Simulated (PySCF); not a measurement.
Gas-phase reaction: 4 B + 6 HF = 3 BH₂F + BF₃

Energies from PySCF (xtb for GFN2), thermal terms from the rigid-rotor harmonic-oscillator model, ideal gas at 1 bar. † marks an energy on the PBE0/def2-TZVP geometry and frequencies; other levels use their own. MP2 freezes the core. 6-31G* has spherical d functions here. Open shells (unrestricted): B (multiplicity 2, electronic degeneracy 6); the rest are closed-shell singlets. GFN2 has no spin-polarisation term. Spin-orbit splitting is ignored; it lowers the true energy and changes the entropy of B. B3LYP is the form with VWN-RPA correlation. BH₂F: computed as isolated molecules; such fragments, hydroxides, amides, oligomers or adducts are transient or little studied in the gas. MP2 isn't extrapolated to the basis-set limit; its ΔH°(298 K) is -2910.0 kJ in def2-SVP and -2766.1 kJ in def2-TZVPP. The harmonic model lacks anharmonicity and excited electronic states, which grow with temperature; levels with a mode under 35 cm⁻¹ are left out.

| level | ΔE electronic, kJ | ΔH°(298 K), kJ | ΔS°(298 K), J/K | ΔG°(600 K), kJ |
|---|---|---|---|---|
| B3LYP/6-31G* | -3151 | -3114 | -735 | -2664 |
| BLYP/def2-TZVP† | -2804 | -2777 | -734 | -2328 |
| GFN2-xTB | -3944 | -3912 | -731 | -3466 |
| HF/def2-TZVP† | -2556 | -2530 | -734 | -2081 |
| M06-2X/def2-TZVP† | -2881 | -2854 | -734 | -2405 |
| MP2/def2-SVP† | -2937 | -2910 | -734 | -2461 |
| MP2/def2-TZVPP† | -2793 | -2766 | -734 | -2317 |
| PBE/def2-TZVP† | -2866 | -2839 | -734 | -2390 |
| r2SCAN/def2-TZVP† | -2893 | -2866 | -734 | -2417 |
| LDA/def2-TZVP† | -3130 | -3104 | -734 | -2655 |
ΔH° is lowest at GFN2-xTB and highest at HF/def2-TZVP†. No reference value is set beside these.
